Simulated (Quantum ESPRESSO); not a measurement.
Worked example: self-consistent single point of GaAs (R3m, 2 atoms in the cell) in Quantum ESPRESSO.

Method: PBEsol, PseudoDojo standard norm-conserving (PBESOL) pseudopotentials (plane waves; Quantum ESPRESSO).

```
GaAs
1.0
    2.00757    -1.15907     3.27834
    0.00000     2.31814     3.27834
   -2.00757    -1.15907     3.27834
Ga As
1 1
Direct
  0.00508   0.00508   0.00508
  0.25000   0.25000   0.25000
```

Reference input (self-consistent single point, DFT, PBEsol, plane waves, PseudoDojo standard norm-conserving (PBESOL) pseudopotentials): ecutwfc = 85 Ry; occupations = smearing; smearing = fd; degauss = 0.00147 Ry; potentials = {Ga: Ga.upf, As: As.upf}; K_POINTS = automatic 5 5 5 0 0 0; conv_thr = 1e-10 Ry; mixing_beta = 0.7. This run's input differs from it in these lines:

```diff
@@ -20,3 +20,3 @@
 &ELECTRONS
-   conv_thr = 1.0d-10
+   conv_thr = 7.3e-03
    mixing_beta = 0.7
```

Output (repeated stretches shortened):

```
     Self-consistent Calculation

     iteration #  1     ecut=    85.00 Ry     beta= 0.70

     Threshold (ethr) on eigenvalues was too large:
     Diagonalizing with lowered threshold

     total energy              =    -364.59943224 Ry
     estimated scf accuracy    <       0.04760109 Ry

     iteration #  2     ecut=    85.00 Ry     beta= 0.70

     total energy              =    -364.60722534 Ry
     estimated scf accuracy    <       0.00837580 Ry

     iteration #  3     ecut=    85.00 Ry     beta= 0.70
     End of self-consistent calculation

     the Fermi energy is     8.6923 ev

!    total energy              =    -364.60911340 Ry
     estimated scf accuracy    <       0.00047310 Ry
     smearing contrib. (-TS)   =      -0.00000058 Ry
     internal energy E=F+TS    =    -364.60911282 Ry

     convergence has been achieved in   3 iterations

     Forces acting on atoms (cartesian axes, Ry/au):

     atom    1 type  1   force =    -0.00000000    0.00000000   -0.01825954
     atom    2 type  2   force =     0.00000000   -0.00000000    0.01825954

     Total force =     0.025823     Total SCF correction =     0.010214
     SCF correction compared to forces is large: reduce conv_thr to get better values

          total   stress  (Ry/bohr**3)                   (kbar)     P=        1.81
  -0.00003578   0.00000000  -0.00000000           -5.26        0.00       -0.00
   0.00000000  -0.00003578  -0.00000000            0.00       -5.26       -0.00
   0.00000000  -0.00000000   0.00010838            0.00       -0.00       15.94

   JOB DONE.
```

The run converged in 3 iterations. Against the reference run the free energy is nearly the same (within 1 meV/atom), the pressure goes from -0.52 to 0.18 GPa, the largest force goes from 0.490 to 0.469 eV/Å and the gap on the mesh goes from 0.251 to 0.272 eV. The full log also holds: “SCF correction compared to forces is large: reduce conv_thr to get better values”.

The starting cell has typed, rounded lattice constants, without a prior relaxation at this level. Its lattice was rescaled by up to half a per cent. One atom was moved a little off its site on purpose.
